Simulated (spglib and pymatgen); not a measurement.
**GaCuBr4 in P-42c**

```cif
data_Br8Cu2Ga2
_chemical_formula_sum 'Ga2 Cu2 Br8'
_space_group_name_H-M_alt 'P-42c'
_space_group_IT_number 112
_space_group_name_Hall 'P -4 2c'
_cell_length_a 5.78485
_cell_length_b 5.78485
_cell_length_c 10.62878
_cell_angle_alpha 90.000
_cell_angle_beta 90.000
_cell_angle_gamma 90.000
loop_
_atom_site_label
_atom_site_type_symbol
_atom_site_symmetry_multiplicity
_atom_site_Wyckoff_symbol
_atom_site_fract_x
_atom_site_fract_y
_atom_site_fract_z
_atom_site_occupancy
Ga1 Ga 2 d 0.00000 0.50000 0.25000 1
Cu1 Cu 2 e 0.00000 0.00000 0.00000 1
Br1 Br 8 n 0.23871 0.26465 0.12395 1
```

Problem. Do the factor-group analysis of the Γ-point phonons.

Solution. Point group -42m, 12 atoms in the primitive cell, 36 modes. Γ = 3A1 + 4A2 + 4B1 + 5B2 + 10E. Acoustic: B2 + E. IR active: 4B2 + 9E. Raman active: 3A1 + 4B1 + 4B2 + 9E. Silent: 4A2. (Labels as in phonopy's character tables, standard setting.)

The structure is the DFT-relaxed one (GGA, GGA+U or r2SCAN) of Materials Project entry mp-1212660. Worked out with spglib and pymatgen to 0.01 Å.
